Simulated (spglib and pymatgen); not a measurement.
Space group Immm (No. 71); a = 9.315 Å, b = 9.571 Å, c = 10.004 Å, α = β = γ = 90.00°

```
atom  site  symmetry       x       y       z
----  ----  --------  ------  ------  ------
Tb      8l       m..  0.0000  0.3034  0.2661
Tb      8m       .m.  0.1922  0.0000  0.3222
Tb      8n       ..m  0.2137  0.1824  0.0000
Ga      2b       mmm  0.5000  0.0000  0.0000
Ga      2d       mmm  0.0000  0.5000  0.0000
Ni      4h       m2m  0.0000  0.1438  0.5000
Ni      4i       mm2  0.0000  0.0000  0.1209
```

Describe the stacking of atomic layers parallel to (110) and the surface mesh of an ideal cut.

Surface mesh 8.344 Å × 8.344 Å, angle 106.3°, area 66.81 Å². The stacking repeats (up to a lateral shift) every 6.676 Å. Layers (atoms within 0.1 Å grouped), per mesh:

```
layer  height (Å)  atoms  gap to next (Å)
-----  ----------  -----  ---------------
1            0.00     Tb             0.21
2            0.21    Ni2             0.21
3            0.42     Tb             0.75
4            1.17     Ni             0.32
5            1.49    Tb2             0.74
6            2.23    Tb2             0.62
7            2.85     Tb             0.69
8            3.55    Ga2             0.69
9            4.24     Tb             0.62
10           4.86    Tb2             0.74
11           5.60    Tb2             0.32
12           5.92     Ni             0.75
```

Coordinates from mp-1188114 of the Materials Project (computed, not measured). (spglib and pymatgen; tolerance 0.01 Å.)
